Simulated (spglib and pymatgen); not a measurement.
Eu$_{3}$BWO$_{9}$: hexagonal, a = 8.8234 Å, b = 8.8234 Å, c = 5.5368 Å, α = 90.00°, β = 90.00°, γ = 120.00°.

**Question.** Compute d for (-1 3 3) and (121) and their interplanar angle.

**Answer.** d(-1 3 3) = 1.555 Å, d(121) = 2.561 Å, angle between normals 40.1°; both lie in the zone [-3 4 -5].

**Question.** Compute d for (3 1 -2) and (3 -2 -1) and their interplanar angle.

**Answer.** d(3 1 -2) = 1.683 Å, d(3 -2 -1) = 2.561 Å, angle between normals 46.6°; both lie in the zone [-5 -3 -9].

**Question.** Give the spacings of the planes (0 1 -1) and (010) and the angle between them.

**Answer.** d(0 1 -1) = 4.484 Å, d(010) = 7.641 Å, angle between normals 54.1°; both lie in the zone [100].

Structure: Materials Project mp-556626, relaxed with DFT. Analysis: spglib and pymatgen, 0.01 Å.
